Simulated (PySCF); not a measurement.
Gas-phase reaction: GaH(CH3)2 + CH2 → Ga(CH3)3

Computed with PySCF and rigid-rotor harmonic-oscillator thermochemistry at 1 bar. † marks an energy on the PBE0/def2-TZVP geometry and frequencies; other levels use their own. MP2 and CCSD(T) freeze the core. 6-31G* has spherical d functions here. Open shells (unrestricted): CH2 (multiplicity 3); the rest are closed-shell singlets. B3LYP is the form with VWN-RPA correlation. Ga: all electrons, no relativistic terms. GaH(CH3)2: computed as isolated molecules; such fragments, hydroxides, amides, oligomers or adducts are transient or little studied in the gas. MP2 isn't extrapolated to the basis-set limit. CCSD(T) isn't extrapolated to the basis-set limit.

| level | ΔH°(298 K), kJ |
|---|---|
| B3LYP/def2-TZVP† | ? |
| BLYP/def2-TZVP† | -423 |
| CCSD(T)/def2-SVP† | -417 |
| HF/6-31G* | -291 |
| M06-2X/def2-TZVP† | -439 |
| MP2/def2-TZVPP† | ? |
| PBE/def2-SVP | ? |
| r2SCAN/def2-TZVP† | ? |
| LDA/def2-TZVP† | -511 |

Q: What belongs in the gaps?

A: 
- B3LYP/def2-TZVP†, ΔH°(298 K), kJ: -425
- MP2/def2-TZVPP†, ΔH°(298 K), kJ: -451
- PBE/def2-SVP, ΔH°(298 K), kJ: -446
- r2SCAN/def2-TZVP†, ΔH°(298 K), kJ: -419
